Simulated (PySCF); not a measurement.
Gas-phase reaction: 3 InCH₃ + C₃H₄ (propyne) ⇌ 3 InH + 2 C₃H₅ (allyl)

Energies from PySCF, thermal terms from the rigid-rotor harmonic-oscillator model, ideal gas at 1 bar. † marks an energy on the PBE0/def2-TZVP geometry and frequencies. MP2 and CCSD(T) freeze the core. Open shells (unrestricted): C₃H₅ (allyl) (multiplicity 2); the rest are closed-shell singlets. In: scalar-relativistic def2 core potential, no spin-orbit coupling. InCH₃, InH: computed as isolated molecules; such fragments, hydroxides, amides, oligomers or adducts are transient or little studied in the gas. MP2 isn't extrapolated to the basis-set limit. CCSD(T) isn't extrapolated to the basis-set limit. Warning, spin contamination: C₃H₅ (allyl) (CCSD(T)/def2-TZVPP†, HF/def2-TZVP†, MP2/def2-SVP†, MP2/def2-TZVPP†).

```
level                ΔH°(298 K), kJ
-------------------  --------------
CCSD(T)/def2-TZVPP†             288
HF/def2-TZVP†                   [?]
M06-2X/def2-TZVP†               304
MP2/def2-SVP†                   [?]
MP2/def2-TZVPP†                 [?]
r2SCAN/def2-TZVP†               232
ωB97M-V/def2-TZVP†              [?]
ωB97X-V/def2-TZVP†              266
```

Q: What belongs in the gaps?

A: 
- HF/def2-TZVP†, ΔH°(298 K), kJ: 90
- MP2/def2-SVP†, ΔH°(298 K), kJ: 333
- MP2/def2-TZVPP†, ΔH°(298 K), kJ: 387
- ωB97M-V/def2-TZVP†, ΔH°(298 K), kJ: 274
